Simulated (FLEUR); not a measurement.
# 1 ML Fe on W(001), 3 substrate layers: parallel and opposed starts

Aim: find out whether 1 ML Fe on W(001), 3 substrate layers carries moments, and which collinear order costs least.

Calculated with FLEUR MaX-R8.1; PBE; all-electron FLAPW film, Dirac cores, scalar-relativistic bands.

### Step 1. Set-up

The cell holds 4 atoms: 3 W and 1 Fe. Its edges and angles: a = 3.165 Å, b = 3.165 Å, c = 18.694 Å, α = 90.0°, β = 90.0°, γ = 90.0°. Vacuum lies along c.

Structure file:

```xyz
4
Lattice="3.1647 0.0000 0.0000 0.0000 3.1647 0.0000 0.0000 0.0000 18.6939" Properties=species:S:1:pos:R:3
W     0.0000    0.0000    7.0000
W     1.5823    1.5823    8.5824
W     0.0000    0.0000   10.1647
Fe    1.5823    1.5823   11.5087
```

It is built of layers of W (space group 229) and Fe (space group 229).

### Step 2. Run 1 (ferro +)

The parallel start comes first: it shows whether parallel moments hold.

inpgen writes inp.xml from crystal.txt; cutoffs, mixing, functional, smearing and local orbitals are then set in the file. The k list default-1 (kpts.xml, not shown) is a Γ-centred 12×12×1 mesh; where the ranks do not divide the number of points, some are split in two of half the weight.

inp.xml reads:

```
<?xml version="1.0" encoding="UTF-8" standalone="no"?>
<fleurInput fleurInputVersion="0.39">
   <comment>
      FeW3
   </comment>
   <calculationSetup>
      <cutoffs Kmax="3.6" Gmax="10.8" GmaxXC="10.8" numbands="0"/>
      <scfLoop itmax="140" minDistance="0.00002" maxIterBroyd="15" imix="Anderson" alpha="0.03" precondParam="0.0" spinf="2.0" sdNocoIR="T"/>
      <coreElectrons ctail="T" frcor="F" kcrel="0" coretail_lmax="0"/>
      <xcFunctional name="pbe" relativisticCorrections="F"/>
      <magnetism jspins="2"/>
      <soc l_soc="F" theta="0.0" phi="0.0" spav="F"/>
      <expertModes spex="0" secvar="F"/>
      <geometryOptimization l_f="F" forcealpha="1.0" forcemix="BFGS" epsdisp="0.00001" epsforce="0.00001"/>
      <ldaU l_linMix="F" mixParam="0.05" spinf="1.0"/>
   </calculationSetup>
   <cell>
      <bzIntegration valenceElectrons="58.0" mode="hist" fermiSmearingEnergy="0.00183747">
         <kPointListSelection listName="default-1"/>
         <xi:include xmlns:xi="http://www.w3.org/2001/XInclude" href="kpts.xml"> </xi:include>
      </bzIntegration>
      <xi:include xmlns:xi="http://www.w3.org/2001/XInclude" href="sym.xml"> </xi:include>
      <filmLattice scale="1.0" dVac="14.0" dTilda="16.5">
         <bravaisMatrixFilm>
            <row-1>    5.9803973692603734     0.0000000000000000</row-1>
            <row-2>    0.0000000000000000     5.9803973692603734</row-2>
         </bravaisMatrixFilm>
         <vacuumEnergyParameters vacuum="1" spinUp="-.25" spinDown="-.25"/>
         <vacuumEnergyParameters vacuum="2" spinUp="-.25" spinDown="-.25"/>
      </filmLattice>
   </cell>
   <atomSpecies>
      <species name="Tungsten (W)" element="W" atomicNumber="74">
         <mtSphere radius="2.34" gridPoints="773" logIncrement="0.017"/>
         <atomicCutoffs lmax="8" lnonsphr="6"/>
         <electronConfig flipSpins="F">
            <coreConfig>(1s1/2) (2s1/2) (2p1/2) (2p3/2) (3s1/2) (3p1/2) (3p3/2) (4s1/2) (3d3/2) (3d5/2) (4p1/2) (4p3/2) (4d3/2) (4d5/2) (4f5/2) (4f7/2)</coreConfig>
            <valenceConfig>(5s1/2) (5p1/2) (5p3/2) (6s1/2) (5d3/2) (5d5/2)</valenceConfig>
            <stateOccupation state="(5d3/2)" spinUp="0.800000" spinDown="0.800000"/>
            <stateOccupation state="(5d5/2)" spinUp="1.200000" spinDown="1.200000"/>
         </electronConfig>
         <energyParameters s="6" p="6" d="5" f="5"/>
         <lo type="SCLO" l="0" n="5" eDeriv="0"/>
         <lo type="SCLO" l="1" n="5" eDeriv="0"/>
      </species>
      <species name="Iron (Fe) 3.000" element="Fe" atomicNumber="26">
         <mtSphere radius="2.34" gridPoints="773" logIncrement="0.016"/>
         <atomicCutoffs lmax="8" lnonsphr="6"/>
         <electronConfig flipSpins="F">
            <coreConfig>(1s1/2) (2s1/2) (2p1/2) (2p3/2)</coreConfig>
            <valenceConfig>(3s1/2) (3p1/2) (3p3/2) (4s1/2) (3d3/2) (3d5/2)</valenceConfig>
            <stateOccupation state="(3d3/2)" spinUp="1.5" spinDown="0.9"/>
            <stateOccupation state="(3d5/2)" spinUp="3.0" spinDown="0.6"/>
         </electronConfig>
         <energyParameters s="4" p="4" d="3" f="4"/>
         <lo type="SCLO" l="0" n="3" eDeriv="0"/>
         <lo type="SCLO" l="1" n="3" eDeriv="0"/>
      </species>
   </atomSpecies>
   <atomGroups>
      <atomGroup species="Tungsten (W)">
         <filmPos label="                   1">.0000000000 .0000000000 -4.2601022386</filmPos>
         <force calculate="T" relaxXYZ="TTT"/>
      </atomGroup>
      <atomGroup species="Tungsten (W)">
         <filmPos label="                   2">1.000/2.000 1.000/2.000 -1.2698738332</filmPos>
         <force calculate="T" relaxXYZ="TTT"/>
      </atomGroup>
      <atomGroup species="Tungsten (W)">
         <filmPos label="                   3">.0000000000 .0000000000 1.7203192458</filmPos>
         <force calculate="T" relaxXYZ="TTT"/>
      </atomGroup>
      <atomGroup species="Iron (Fe) 3.000">
         <filmPos label="                   4">1.000/2.000 1.000/2.000 4.2601022386</filmPos>
         <force calculate="T" relaxXYZ="TTT"/>
      </atomGroup>
   </atomGroups>
   <output dos="F" band="F" slice="F">
      <bandDOS minEnergy="-.5*Htr" maxEnergy="0.5*Htr" sigma="0.015" storeEVData="T"/>
      <plotting iplot="0" polar="F">
         <plot TwoD="T" vec1="  1.0  0.0  0.0" vec2="  0.0  1.0  0.0" vec3="  0.0  0.0  1.0" zero="  0.0  0.0 -0.5" file="plot"/>
      </plotting>
      <moessbauerParams electricFieldGradient="F" isomerShift="F" coreHyperfine="F" valenceHyperfine="F"/>
   </output>
</fleurInput>
```

crystal.txt reads:

```
FeW3
&input film=T cartesian=F /
3.16469000000  0.00000000000  0.00000000000
0.00000000000  3.16469000000  0.00000000000
0.00000000000  0.00000000000  1.00000000000
1.8897261246
1.0 1.0 1.0

4
74 0.00000000000  0.00000000000  -4.26010223855
74 0.50000000000  0.50000000000  -1.26987383322
74 0.00000000000  0.00000000000  1.72031924584
26 0.50000000000  0.50000000000  4.26010223855 : 3.000

&kpt div1=12 div2=12 div3=1 gamma=T /
```

The run is started by

```
$ OMP_NUM_THREADS=1 inpgen -f crystal.txt > inpgen.log  # inp.xml is then edited as shown
$ OMP_NUM_THREADS=1 mpirun -n 4 fleur_MPI > fleur.log
```

What it wrote:

```text
Welcome to FLEUR        (www.flapw.de)
      MaX-Release 8.1          (www.max-centre.eu)

 ========== k-point set info ==========
 Selected k-point list: default-1
 k-point list type: mesh
 12 x 12 x 1
 Number of k points: 28

 ------------Calculation Setup---------------------------
 Number of MPI-tasks      :            4
 Number of PE/node        :            4
 Number of OMP-threads    :            1
 k-points in parallel     :            4
 pe's per k-point         :            1
 No of k-point loops      :            7
 Eigenvalue solver        :       lapack
 Number of basis functions:          503
 Approximate size of matrices (H+S) per k-point:         0.008 GB
 --------------------------------------------------------
 Iteration:     1   Distance:      18.08771451 me/bohr^3
 Iteration:     2   Distance:      16.15242470 me/bohr^3
 Iteration:     3   Distance:      12.85602053 me/bohr^3
 Iteration:     4   Distance:      14.71601134 me/bohr^3
 Iteration:     5   Distance:      12.96609305 me/bohr^3
 Iteration:     6   Distance:      14.02159575 me/bohr^3
 Iteration:     7   Distance:       7.86625931 me/bohr^3
 Iteration:     8   Distance:       5.52397288 me/bohr^3
 Iteration:     9   Distance:       6.30493458 me/bohr^3
 Iteration:    10   Distance:       4.29208517 me/bohr^3
[... 34 iterations left out ...]
 Iteration:    45   Distance:       0.00057756 me/bohr^3
 Iteration:    46   Distance:       0.00041924 me/bohr^3
 Iteration:    47   Distance:       0.00045931 me/bohr^3
 Iteration:    48   Distance:       0.00043140 me/bohr^3
 Iteration:    49   Distance:       0.00027346 me/bohr^3
 Iteration:    50   Distance:       0.00021247 me/bohr^3
 Iteration:    51   Distance:       0.00010911 me/bohr^3
 Iteration:    52   Distance:       0.00005667 me/bohr^3
 Iteration:    53   Distance:       0.00005577 me/bohr^3
 Iteration:    54   Distance:       0.00001882 me/bohr^3

 ********************************************************************
 Run finished successfully
 Stop message:
   all done
 ********************************************************************

--- out.xml (last complete iteration) ---
<iteration numberForCurrentRun="   54" overallNumber="   54">
         [... left out ...]
         <bandgap value="0.0055084127" units="eV"/>
         <sumValenceSingleParticleEnergies value="-71.2000380296" units="Htr"/>
         <FermiEnergy value="-0.1579371323" units="Htr"/>
         <valenceDensity>
            <mtCharges spin="1">
               <mtCharge atomType="1" total="5.5451703" s="1.1466095" p="3.0068139" d="1.3809215" f="0.0091505"/>
               <mtCharge atomType="2" total="5.7463160" s="1.1608229" p="3.0649742" d="1.5002696" f="0.0171327"/>
               <mtCharge atomType="3" total="5.5683077" s="1.1513905" p="3.0534463" d="1.3429825" f="0.0171424"/>
               <mtCharge atomType="4" total="8.5240984" s="1.2138891" p="3.1311522" d="4.1699022" f="0.0071213"/>
            </mtCharges>
            <mtCharges spin="2">
               <mtCharge atomType="1" total="5.7732467" s="1.1535904" p="3.0121855" d="1.5961145" f="0.0096194"/>
               <mtCharge atomType="2" total="5.7184080" s="1.1594889" p="3.0712575" d="1.4651343" f="0.0190224"/>
               <mtCharge atomType="3" total="5.8159154" s="1.1606082" p="3.0683702" d="1.5672016" f="0.0169330"/>
               <mtCharge atomType="4" total="6.3068179" s="1.1826641" p="3.1319185" d="1.9807929" f="0.0091021"/>
            </mtCharges>
            <spinDependentCharge spin="1" total="29.8179013" interstitial="4.2611996" mtSpheres="25.3838925" vacuum1="0.0762034" vacuum2="0.0966058"/>
            <spinDependentCharge spin="2" total="28.1820989" interstitial="4.4241328" mtSpheres="23.6143881" vacuum1="0.0310879" vacuum2="0.1124901"/>
            <totalCharge value="58.0000002510"/>
         </valenceDensity>
         [... left out ...]
         <allElectronCharges>
            <spinDependentCharge spin="1" total="124.8179010" interstitial="4.2781287" mtSpheres="120.3669071" vacuum1="0.0762034" vacuum2="0.0966619"/>
            <spinDependentCharge spin="2" total="123.1820986" interstitial="4.4412503" mtSpheres="118.5972132" vacuum1="0.0310879" vacuum2="0.1125472"/>
            <totalCharge value="247.9999995766"/>
         </allElectronCharges>
         <magneticMomentsInMTSpheres units="muBohr">
            <globalMagMoment atomType="1" vec="0.00000   0.00000  -0.22799"/>
            <localMagMoment atomType="1" vec="0.00000   0.00000  -0.22799"/>
            <globalMagMoment atomType="2" vec="0.00000   0.00000   0.02790"/>
            <localMagMoment atomType="2" vec="0.00000   0.00000   0.02790"/>
            <globalMagMoment atomType="3" vec="0.00000   0.00000  -0.24749"/>
            <localMagMoment atomType="3" vec="0.00000   0.00000  -0.24749"/>
            <globalMagMoment atomType="4" vec="0.00000   0.00000   2.21728"/>
            <localMagMoment atomType="4" vec="0.00000   0.00000   2.21728"/>
         </magneticMomentsInMTSpheres>
         <moessbauerParams unitsHFF="kG" unitsIS="e/bohr^3" unitsEFG="Htr/bohr^2">
         </moessbauerParams>
         <totalEnergy value="   -49771.0623075321" units="Htr">
            <sumOfEigenvalues value="   -30564.4619235802">
               <coreElectrons value="-30493.2618855506"/>
               <valenceElectrons value="-71.2000380296"/>
            </sumOfEigenvalues>
            <densityCoulombPotentialIntegral value="-85154.1013084458"/>
            <densityEffectivePotentialIntegral value="-86503.6823939335"/>
            <chargeDenXCDenIntegral value="-1031.9523084890"/>
            <FockExchangeEnergyValence value="0.0000000000"/>
            <FockExchangeEnergyCore value="0.0000000000"/>
            <atomTypeDependentContributions atomType="1">
               <electronNucleiInteractionDifferentMTs value="20161.2919155100"/>
               <MadelungTerm value="-31.0795737035"/>
            </atomTypeDependentContributions>
            <atomTypeDependentContributions atomType="2">
               <electronNucleiInteractionDifferentMTs value="20164.0986087330"/>
               <MadelungTerm value="-28.6473762241"/>
            </atomTypeDependentContributions>
            <atomTypeDependentContributions atomType="3">
               <electronNucleiInteractionDifferentMTs value="20162.4735841464"/>
               <MadelungTerm value="-29.8743713274"/>
            </atomTypeDependentContributions>
            <atomTypeDependentContributions atomType="4">
               <electronNucleiInteractionDifferentMTs value="1519.6592393634"/>
               <MadelungTerm value="-4.1551461658"/>
            </atomTypeDependentContributions>
            <tkbTimesEntropy value="0.0015154468"/>
            <freeEnergy value="-49771.0638229789"/>
            <extrapolationTo0K value="-49771.0630652555"/>
         </totalEnergy>
         <densityConvergence units="me/bohr^3">
            <chargeDensity spin="1" distance="0.0000080947"/>
            <chargeDensity spin="2" distance="0.0000164250"/>
            <overallChargeDensity distance="0.0000177917"/>
            <spinDensity distance="0.0000188167"/>
         </densityConvergence>
      </iteration>
```

Elapsed: 3.3 min, on 4 MPI ranks of Arm Neoverse V1, shared host; peak memory 0.37 GiB; 13 min of CPU time.

Spin moment in the muffin-tin sphere by atom:

| atom | spin moment in the muffin-tin sphere (μB) |
| --- | --- |
| W1 | -0.23 |
| W2 | 0.03 |
| W3 | -0.25 |
| Fe4 | 2.22 |

Numbers from this step:

- free energy: -1354339.6416 eV
- program's band gap on this mesh (in a metal only a level spacing): 0.005508 eV
- magnetization: 1.636 μB
- final state: ferromagnetic, with opposed induced moments

After 54 cycles the largest moment stands at 2.22 μB.

(Part 1 of 3 ends here.)

[Logs and program files are shortened in this print: banners, set-up blocks, solver, clock and traceback lines can be left out without a mark of their own.]

[Logs are printed without paths, hosts, clocks, repeated set-up lines and the standing remarks that a program may print on its own settings, such as how far it seeks lower states.]

[Hosts, paths, dates, database ids (printed as entryN), source tags and the programs' standing remarks are cut or masked in the printed files.]

[Where a cell is said to come from a database of computed structures, the database is the Materials Project.]
